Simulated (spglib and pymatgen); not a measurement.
Space group C2/m (No. 12); a = 16.262 Å, b = 5.516 Å, c = 6.517 Å, α = 90.00°, β = 110.88°, γ = 90.00°

```csv
atom,site,symmetry,x,y,z
Na,2a,2/m,0.0000,0.0000,0.0000
Sr,4i,m,0.1630,0.5000,0.3253
Fe,8j,1,0.3333,0.2500,0.1682
Fe,4h,2,0.5000,0.2503,0.5000
As,4i,m,0.1198,0.0000,0.5256
As,4i,m,0.2148,0.0000,0.1387
As,4i,m,0.4509,0.0000,0.1896
```

### Question
List the strongest reflections for Co Kα radiation (λ = 1.79026 Å).

### Answer
Simulated powder pattern, Co Kα, λ = 1.79026 Å (kinematic, ideal powder, no thermal factors, no anomalous dispersion; the 30 strongest lines at most, above 1 %, up to 2θ = 90°):

| 2θ (°) | d (Å) | I/Imax (%) | hkl |
|---|---|---|---|
| 13.53 | 7.597 | 5.3 | (200) |
| 17.50 | 5.884 | 64 | (-2 0 1) |
| 19.88 | 5.185 | 5.7 | (110) |
| 24.56 | 4.208 | 3.7 | (-1 1 1) |
| 27.77 | 3.730 | 8.6 | (111)+(310) |
| 35.43 | 2.942 | 3.2 | (-4 0 2) |
| 37.22 | 2.805 | 12 | (401) |
| 37.60 | 2.778 | 100 | (-5 1 1) |
| 37.61 | 2.777 | 100 | (-1 1 2) |
| 37.88 | 2.758 | 12 | (020) |
| 41.40 | 2.532 | 19 | (600) |
| 41.41 | 2.532 | 19 | (202) |
| 42.01 | 2.497 | 38 | (-2 2 1) |
| 52.32 | 2.030 | 16 | (-8 0 1) |
| 52.34 | 2.030 | 16 | (003) |
| 52.61 | 2.020 | 8.7 | (-7 1 2)+(710) |
| 52.63 | 2.019 | 8.0 | (-3 1 3) |
| 52.83 | 2.012 | 31 | (-4 2 2) |
| 54.15 | 1.967 | 93 | (421) |
| 57.36 | 1.865 | 5.1 | (620) |
| 57.37 | 1.865 | 5.1 | (222) |
| 67.36 | 1.614 | 18 | (910) |
| 67.37 | 1.614 | 18 | (313) |
| 67.67 | 1.608 | 17 | (-10 0 2) |
| 67.70 | 1.607 | 17 | (-2 0 4) |
| 68.12 | 1.598 | 33 | (-6 2 3) |
| 68.23 | 1.596 | 36 | (-5 3 1)+(-1 3 2) |
| 74.97 | 1.471 | 11 | (-8 0 4) |
| 79.33 | 1.402 | 15 | (802) |
| 80.95 | 1.379 | 15 | (040) |

Structure: Materials Project mp-1220955, relaxed with DFT. Worked out with spglib and pymatgen to 0.01 Å.
